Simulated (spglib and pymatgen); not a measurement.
Film: SrHg, Pm-3m (No. 221), a = b = c = 3.9630 Å, α = β = γ = 90.00°.

Substrate: ZnO, P6₃mc (No. 186), a = b = 3.2373 Å, c = 5.2221 Å, α = β = 90.00°, γ = 120.00°; face (100).

Find a small coincidence cell for low-index faces of SrHg on ZnO (100), and its misfit.

One answer among several that fit: lattice matching after Zur and McGill, cells up to 250 Å², about 3 % in length and 1 % in angle, strain as put on the film; geometry alone, chemistry at the interface ignored.

| film face | film meshes | substrate meshes | area (Å²) | side 1 (Å) | side 2 (Å) | angle (°) | strain 1 (%) | strain 2 (%) |
|---|---|---|---|---|---|---|---|---|
| (001) | 11 | 10 | 169.1 | 12.29 | 14.26 | 74.7 | -1.9 | -0.2 |
| (110) | 7 | 9 | 152.2 | 9.71 | 16.00 | 78.3 | +0.0 | -2.1 |
| (111) | none | – | – | – | – | – | – | – |
| (211) | 6 | 14 | 236.7 | 13.96 | 16.95 | 89.5 | +1.7 | +0.8 |

ZnO: Structure: Materials Project mp-2133, relaxed with DFT.

Coordinates from mp-542 of the Materials Project (computed, not measured). Analysis: spglib and pymatgen, 0.01 Å.
